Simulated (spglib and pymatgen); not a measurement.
**Gd$_{2}$MnSbO$_{7}$ structure problem**

Gd$_{2}$MnSbO$_{7}$: orthorhombic, a = 7.1969 Å, b = 7.5201 Å, c = 10.4395 Å, α = 90.00°, β = 90.00°, γ = 90.00°.

Question: Compute d for (-1 3 -1) and (-2 2 3) and their interplanar angle.

Answer: d(-1 3 -1) = 2.309 Å, d(-2 2 3) = 2.083 Å, angle between normals 55.7°; both lie in the zone [11 5 4].

Question: Give the spacings of the planes (-2 3 2) and (1 -2 1) and the angle between them.

Answer: d(-2 3 2) = 1.914 Å, d(1 -2 1) = 3.175 Å, angle between normals 140.1°; both lie in the zone [741].

Question: Compute d for (1 -2 2) and (130) and their interplanar angle.

Answer: d(1 -2 2) = 2.809 Å, d(130) = 2.367 Å, angle between normals 125.2°; both lie in the zone [-6 2 5].

Coordinates from mp-1224711 of the Materials Project (computed, not measured). Worked out with spglib and pymatgen to 0.01 Å.
